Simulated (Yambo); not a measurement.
Yambo run on ScAgSe2 (space group P-3m1, No. 164). The wavefunctions come from this Quantum ESPRESSO step (PBE, PseudoDojo stringent norm-conserving files, scalar-relativistic):

```
&CONTROL
  calculation = 'nscf'
  pseudo_dir = './pseudo'
  outdir = './out'
/
&SYSTEM
  ibrav = 0
  nat = 4
  ntyp = 3
  ecutwfc = 104.0
  ecutrho = 416.0
  occupations = 'fixed'
  force_symmorphic = .true.
  nbnd = 402
/
&ELECTRONS
  conv_thr = 4e-09
  diago_full_acc = .true.
  diago_thr_init = 1e-08
/
ATOMIC_SPECIES
Sc 44.9559 Sc.upf
Se 78.9710 Se.upf
Ag 107.8682 Ag.upf
CELL_PARAMETERS angstrom
  3.856383842786   0.000000000000   0.000000000000
 -1.928191921393   3.339726374597   0.000000000000
  0.000000000000   0.000000000000   6.455371006000
ATOMIC_POSITIONS crystal
Sc   0.000000000000   0.000000000000   0.000000000000
Se   0.333333333333   0.666666666667   0.237278704500
Se   0.666666666667   0.333333333333   0.762721295500
Ag   0.000000000000   0.000000000000   0.500000000000
K_POINTS automatic
3 3 2 0 0 0
```

Yambo input:

```
rim_cut
gw0
dyson
el_el_corr
HF_and_locXC
ppa
em1d
RandQpts= 1000000
RandGvec= 1 Ry
EXXRLvcs= 104 Ry
VXCRLvcs= 416 Ry
Chimod= "HARTREE"
% BndsRnXp
 24 | 401 |
%
NGsBlkXp= 15 Ry
% LongDrXp
 1.0 | 1.0 | 1.0 |
%
PPAPntXp= 27.2114 eV
% GbndRnge
 1 | 401 |
%
GTermKind= "BG"
DysSolver= "n"
ExtendOut
% QPkrange
 1 | 1 | 39 | 40 |
 2 | 2 | 39 | 40 |
 4 | 4 | 39 | 40 |
 6 | 6 | 39 | 40 |
%
```

k points by index: 1 = Γ, 2 = A, 4 = (0, 0.333, -0.5), 6 = H.

The o-*.qp file then holds:

```
#    K-point    Band    Eo [eV]    E [eV]    E-Eo [eV]    Vxc [eV]    Vnlxc [eV]    Sc|Eo [eV]    Sc|E [eV]    dSc/dw|Eo [eV]    Re(Z)    Im(Z)
#
    1    39    -0.878988    -1.381075    -0.502087    -14.67113    -16.94957    1.643978    1.776346    -7.172749    0.791392    -0.001258
    1    40    1.520742    2.270999    0.750257    -16.76816    -9.521812    -6.252808    -6.496090    -8.716609    0.756066    -0.031601
    2    39    0.000000    -0.418237    -0.418237    -17.26848    -19.78671    1.989945    2.099992    -7.158463    0.791721    -0.001266
    2    40    1.350094    2.058425    0.708331    -16.05213    -8.908232    -6.208823    -6.435565    -8.706232    0.757594    -0.002911
    4    39    -0.887402    -1.342677    -0.455275    -17.01253    -19.71798    2.127599    2.250169    -7.324588    0.787912    -0.001223
    4    40    0.717785    1.160405    0.442620    -14.65729    -9.035339    -5.053311    -5.179327    -7.744620    0.778443    -0.001579
    6    39    -1.197729    -1.516349    -0.318620    -18.58553    -21.31731    2.323281    2.413169    -7.674426    0.780010    -0.001440
    6    40    1.705758    2.440127    0.734369    -16.34599    -9.055114    -6.318651    -6.556509    -8.805691    0.755482    -0.004908
```
(The two width columns are left out.) Convergence of these settings isn't established.

Spin-orbit coupling is not included.

Geometry relaxed with PBEsol.

The structure is a Materials Project entry; no match was found in the copy of COD used, and its stability was not checked.
